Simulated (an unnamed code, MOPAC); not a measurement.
Molecule: AlCl2, charge 1, multiplicity 1. SMILES: [Cl][Al+][Cl]

Atoms: Al1, Cl2, Cl3. Bonds: Al1-Cl2, Al1-Cl3.

Bond lengths (Å) and angles (degrees) optimised at PM7 with MOPAC; PBE/6-31G* with the unnamed code; B3LYP/6-31G* with the unnamed code; MP2/6-31G* with the unnamed code, each started from the B3LYP-D3(BJ)/def2-TZVP structure (unnamed code) of the last column. A row stands for all coordinates that are equal there. 6-31G* holds six Cartesian d functions. No wavenumbers were computed at PBE/6-31G*, MP2/6-31G*, so these may be saddle points.

```json
[
 {"coordinate": "Al1-Cl2", "PM7": "1.898", "PBE/6-31G*": "2.021", "B3LYP/6-31G*": "2.013", "MP2/6-31G*": "1.999", "B3LYP-D3(BJ)/def2-TZVP": "2.003"},
 {"coordinate": "Cl2-Al1-Cl3", "PM7": "180.0", "PBE/6-31G*": "180.0", "B3LYP/6-31G*": "180.0", "MP2/6-31G*": "180.0", "B3LYP-D3(BJ)/def2-TZVP": "180.0"}
]
```

Mean signed difference of all 2 bond lengths from B3LYP-D3(BJ)/def2-TZVP: PM7 -0.106 Å, PBE/6-31G* 0.018 Å, B3LYP/6-31G* 0.010 Å, MP2/6-31G* -0.004 Å.
